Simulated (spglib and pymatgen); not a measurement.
```yaml
crystal:
  lattice:
    - [5.68300, 0.00000, 0.00000]
    - [0.00000, 3.27439, 0.00000]
    - [-1.91129, 0.00000, 6.28568]
  atoms:
    - { symbol: Ta, position: [0.66260, 0.50000, 0.49990] }
    - { symbol: Mo, position: [0.16908, 0.00000, 0.49998] }
    - { symbol: S, position: [0.41386, 0.00000, 0.25332] }
    - { symbol: S, position: [0.92253, 0.50000, 0.25784] }
    - { symbol: S, position: [0.57994, 0.00000, 0.74694] }
    - { symbol: S, position: [0.08539, 0.50000, 0.74222] }
```

Q: Write the same structure as an XYZ file.

A: 
```xyz
6
Lattice="5.6830 0.0000 0.0000 0.0000 3.2744 0.0000 -1.9113 0.0000 6.2857" Properties=species:S:1:pos:R:3 pbc="T T T"
Ta     2.8101     1.6372     3.1422
Mo     0.0053     0.0000     3.1427
S      1.8678     0.0000     1.5923
S      4.7499     1.6372     1.6207
S      1.8682     0.0000     4.6950
S     -0.9333     1.6372     4.6654
```

Coordinates from mp-1217910 of the Materials Project (computed, not measured). Analysis: spglib and pymatgen, 0.01 Å.
